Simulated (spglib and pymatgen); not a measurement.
A powder of PrVO$_{4}$ is tetragonal.

Simulated powder pattern, Cu Kα, λ = 1.54184 Å (kinematic, ideal powder, no thermal factors, no anomalous dispersion; the 18 strongest lines at most, above 1 %, up to 2θ = 90°):

```csv
2θ (°),I/Imax (%)
18.18,29
24.02,100
30.29,9.8
32.47,68
34.23,21
39.02,14
43.61,9.0
46.35,13
47.90,57
49.19,15
55.46,13
60.18,17
62.53,11
64.50,5.6
67.99,10
71.09,13
81.33,11
83.40,11
```

**Question.** Assign Miller indices and find the cell.

**Answer.** Centring I, a = 7.4092 Å, b = 7.4092 Å, c = 6.4861 Å, α = 90.00°, β = 90.00°, γ = 90.00°. Lines: 18.18° (101), 24.02° (200), 30.29° (211), 32.47° (112), 34.23° (220), 39.02° (301), 43.61° (103), 46.35° (321), 47.90° (312), 49.19° (400), 55.46° (420), 60.18° (332), 62.53° (204), 64.50° (431)+(501), 67.99° (224), 71.09° (512), 81.33° (532), 83.40° (424). The structure behind the pattern has space group I4₁/amd, origin choice 1 (No. 141); the lines alone need not fix it.

The structure is the DFT-relaxed one (GGA, GGA+U or r2SCAN) of Materials Project entry mp-19169. (spglib and pymatgen; tolerance 0.01 Å.)
